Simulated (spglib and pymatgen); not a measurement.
Simulated powder pattern, Co Kα, λ = 1.79026 Å (kinematic, ideal powder, no thermal factors, no anomalous dispersion; the 14 strongest lines at most, above 1 %, up to 2θ = 90°):

```csv
2θ (°),I/Imax (%)
25.52,17
42.28,68
50.03,100
52.42,14
67.53,4.5
77.31,25
82.98,32
```

### Question
Pick the candidate that matches the pattern.
A) ErNi4Au, F-43m (No. 216), a = b = c = 6.8693 Å, α = β = γ = 90.00°
B) ErCdCu4, F-43m (No. 216), a = b = c = 7.1119 Å, α = β = γ = 90.00°
C) ErCu4Pd, F-43m (No. 216), a = b = c = 6.9631 Å, α = β = γ = 90.00°
D) ErCu4Au, F-43m (No. 216), a = b = c = 7.0207 Å, α = β = γ = 90.00°

### Answer
D, ErCu4Au, F-43m (No. 216), a = b = c = 7.0207 Å, α = β = γ = 90.00°

Other candidates: ErCdCu4, DFT-relaxed, Materials Project mp-12008; ErNi4Au, DFT-relaxed, Materials Project mp-1025001; ErCu4Pd, DFT-relaxed, Materials Project mp-1077518.

The structure is the DFT-relaxed one (GGA, GGA+U or r2SCAN) of Materials Project entry mp-1077290. (spglib and pymatgen; tolerance 0.01 Å.)
